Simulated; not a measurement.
# SiNi: one structure

```
CELL_PARAMETERS angstrom
      3.48392     0.00000     0.00000
     -1.74196     3.01717     0.00000
      0.00000     0.00000     2.48841
ATOMIC_POSITIONS crystal
  Ni 0.00000 0.00000 0.00000
  Si 0.66667 0.33333 0.50000
```

Q: Compute the reciprocal basis b1, b2, b3 (a_i·b_j = 2π δ_ij).

A: rows in 1/Å:
```
1.8035  1.0412  0.0000
0.0000  2.0825  0.0000
0.0000  0.0000  2.5250
```

Zone volume 9.483 Å⁻³.

Q: How many irreducible k-points remain of a Γ-centred 12×12×14 mesh, with time reversal?

A: 152 of 2016.

Q: Give a standard band path and its points in this reciprocal basis.

A: One answer among several that fit: the path of Hinuma et al. (seekpath, lattice type hP2): Γ–M, M–K, K–Γ, Γ–A, A–L, L–H, H–A, L–M, H–K.

```json
[
 {"point": "Γ", "k1": "0.0000", "k2": "0.0000", "k3": "0.0000"},
 {"point": "M", "k1": "0.5000", "k2": "0.0000", "k3": "0.0000"},
 {"point": "K", "k1": "0.3333", "k2": "0.3333", "k3": "0.0000"},
 {"point": "A", "k1": "0.0000", "k2": "0.0000", "k3": "0.5000"},
 {"point": "L", "k1": "0.5000", "k2": "0.0000", "k3": "0.5000"},
 {"point": "H", "k1": "0.3333", "k2": "0.3333", "k3": "0.5000"}
]
```

Relaxed structure: PBE, not spin-polarised, no dispersion term. This is a model phase: the elements were set into a structure type, and it need not exist. By spglib and pymatgen, symprec 0.01 Å.
